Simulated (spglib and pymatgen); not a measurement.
```cif
data_Tb10Tl6
_chemical_formula_sum 'Tb10 Tl6'
_space_group_name_H-M_alt 'P63/mcm'
_space_group_IT_number 193
_space_group_name_Hall '-P 6c 2'
_cell_length_a 9.00206
_cell_length_b 9.00206
_cell_length_c 6.69277
_cell_angle_alpha 90.000
_cell_angle_beta 90.000
_cell_angle_gamma 120.000
loop_
_atom_site_label
_atom_site_type_symbol
_atom_site_symmetry_multiplicity
_atom_site_Wyckoff_symbol
_atom_site_fract_x
_atom_site_fract_y
_atom_site_fract_z
_atom_site_occupancy
Tb1 Tb 4 d 0.33333 0.66667 0.00000 1
Tb2 Tb 6 g 0.23667 0.23667 0.75000 1
Tl1 Tl 6 g 0.40252 0.40252 0.25000 1
```

Question: How many optical modes are there at Γ, of which symmetry, and which show in IR and Raman spectra?

Answer: Point group 6/mmm, 16 atoms in the primitive cell, 48 modes. Γ = 2A1g + 3A2g + B1g + 2B2g + 3E1g + 5E2g + 3A2u + 3B1u + 2B2u + 5E1u + 3E2u. Acoustic: A2u + E1u. IR active: 2A2u + 4E1u. Raman active: 2A1g + 3E1g + 5E2g. Silent: 3A2g + B1g + 2B2g + 3B1u + 2B2u + 3E2u. (Labels as in phonopy's character tables, standard setting.)

The structure is the DFT-relaxed one (GGA, GGA+U or r2SCAN) of Materials Project entry mp-30879. (spglib and pymatgen; tolerance 0.01 Å.)
